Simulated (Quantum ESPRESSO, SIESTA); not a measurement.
A SIESTA input for a self-consistent single point of NbMoC2 (R-3m, 4 atoms in the cell) (DFT, LDA PW92, numerical atomic orbitals DZP, PseudoDojo LDA standard norm-conserving potentials (rewritten from UPF to PSML)):

```
# files in the folder: Nb.psml Mo.psml C.psml (PseudoDojo LDA standard)
SystemName  NbMoC2
SystemLabel siesta

NumberOfAtoms                4
NumberOfSpecies              3
%block ChemicalSpeciesLabel
  1 41 Nb
  2 42 Mo
  3 6 C
%endblock ChemicalSpeciesLabel
LatticeConstant              1.0 Ang
%block LatticeVectors
     1.564154000    0.903064000    5.056006000
    -1.564154000    0.903064000    5.056006000
     0.000000000   -1.806129000    5.056006000
%endblock LatticeVectors
AtomicCoordinatesFormat      ScaledCartesian
%block AtomicCoordinatesAndAtomicSpecies
     0.000000000    0.000000000    0.000000000  1
     0.000000000   -0.000000500    7.584009000  2
     0.000000000   -0.000000248    3.766825590  3
    -0.000000000   -0.000000752   11.401192410  3
%endblock AtomicCoordinatesAndAtomicSpecies

XC.functional                LDA
XC.authors                   PW92
PAO.BasisSize                DZP
PAO.EnergyShift              0.005 Ry
MeshCutoff                   400 Ry
%block kgrid.MonkhorstPack
   10   0   0  0.0
    0  10   0  0.0
    0   0  10  0.0
%endblock kgrid.MonkhorstPack
OccupationFunction           FD
ElectronicTemperature        1160.45 K

MaxSCFIterations             150
SCF.Mixer.Method             Broyden
SCF.Mixer.Weight             0.25
SCF.Mixer.History            6
SCF.DM.Tolerance             1.0E-04
Diag.ParallelOverK           true
WriteForces                  true
Charge.Mulliken              end
```

### Question
Translate this input to Quantum ESPRESSO.

### Answer
This is the input that was run; spellings and numerical settings could be chosen otherwise.

```fortran
&CONTROL
  calculation = 'scf'
  prefix = 'nbmoc2'
  outdir = './tmp'
  pseudo_dir = './'
  verbosity = 'high'
  tprnfor = .true.
  tstress = .true.
/
&SYSTEM
  ibrav = 0
  nat = 4
  ntyp = 3
  ecutwfc = 40
  ecutrho = 320
  occupations = 'smearing'
  smearing = 'fermi-dirac'
  degauss = 0.0073499
/
&ELECTRONS
  conv_thr = 1.0e-11
  mixing_beta = 0.3
/
ATOMIC_SPECIES
Nb    92.9064  nb_lda_v1.uspp.F.UPF
Mo    95.9500  mo_lda_v1.uspp.F.UPF
C     12.0110  c_lda_v1.2.uspp.F.UPF
CELL_PARAMETERS {angstrom}
   1.5641536539     0.9030645331     5.0560060000
  -1.5641536539     0.9030645331     5.0560060000
   0.0000000000    -1.8061290663     5.0560060000
ATOMIC_POSITIONS {angstrom}
Nb    0.0000000000    0.0000000000    0.0000000000
Mo    0.0000000000    0.0000000000    7.5840090000
C     0.0000000000    0.0000000000    3.7668255901
C     0.0000000000    0.0000000000   11.4011924099
K_POINTS {automatic}
10 10 10  0 0 0
```

Basis, cutoffs, solver keys and any potentials are the target program's own. This input uses DFT, LDA (PZ), plane waves, GBRV 1.5 ultrasoft (LDA) pseudopotentials. LDA parametrisations can differ slightly between programs.

The starting cell comes from a database of computed structures (which also holds hypothetical and non-ambient phases and stackings), without a prior relaxation at this level. Its lattice was rescaled by a random factor within 2.5 % of one. For this run, on top of that: lattice scaled by 0.98.
